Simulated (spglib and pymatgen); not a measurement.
DyTl: a form to analyse

Given:

```
DyTl
1.0
    3.76293     0.00000     0.00000
    0.00000     3.76293     0.00000
    0.00000     0.00000     3.76293
Dy Tl
1 1
Direct
  0.00000   0.00000   0.00000
  0.50000   0.50000   0.50000
```

### Question
What is the symmetry of this crystal? Give space group, standard cell and sites.

### Answer
Cubic, point group m-3m, Pearson symbol cP2, CsCl type structure; the primitive cell holds 2 atoms. Sites, in one of the equivalent choices of origin:

Space group Pm-3m (No. 221); a = 3.763 Å, b = 3.763 Å, c = 3.763 Å, α = 90.00°, β = 90.00°, γ = 90.00°

| atom | site | symmetry | x | y | z |
|---|---|---|---|---|---|
| Dy | 1a | m-3m | 0.0000 | 0.0000 | 0.0000 |
| Tl | 1b | m-3m | 0.5000 | 0.5000 | 0.5000 |

Coordinates from mp-11374 of the Materials Project (computed, not measured). By spglib and pymatgen, symprec 0.01 Å.
